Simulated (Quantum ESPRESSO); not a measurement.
```xyz
5
Lattice="4.4372 0.0000 0.0000 -2.2186 3.8427 0.0000 0.0000 0.0000 7.6148" Properties=species:S:1:pos:R:3 pbc="T T T"
Ba     0.0000     0.0000     0.0000
Cd     2.2186     1.2809     2.8151
Cd     0.0000     2.5618     4.7997
P      2.2186     1.2809     5.5708
P      0.0000     2.5618     2.0441
```
The geometry is a computed Materials Project entry, not a measured one. It is Ba(CdP)2 in P-3m1; whether this form has been observed was not checked. Stability against distortions was not tested. Forces on the atoms reach 0.12 eV/Å at this level.

A lattice sum over point charges, one formal value an element (Ba +2, Cd +2, P -3), with no Sternheimer factor, costs far less than a self-consistent run. Taken along the main axis of each site's self-consistent tensor, it gives:

```
site             V along that axis, point charges (a.u.)
---------------  ---------------------------------------
Ba (atom 1)                                       -0.003
Cd (atoms 2, 3)                                    0.011
P (atoms 4, 5)                                    -0.002
```

Question: How do the values of the PAW reconstruction of the field gradient on a scalar-relativistic PBE ground state (a modified build of Quantum ESPRESSO, JTH datasets) compare?

Answer: 
| site | Vzz, PAW (a.u.) | PAW over point charges |
|---|---|---|
| Ba | -0.237 | – |
| Cd | 0.174 | 17 |
| P | -0.097 | – |
  Cores are frozen. Ba, Cd, P had no test against all-electron runs. Spin–orbit coupling is left out, a limit on Ba.
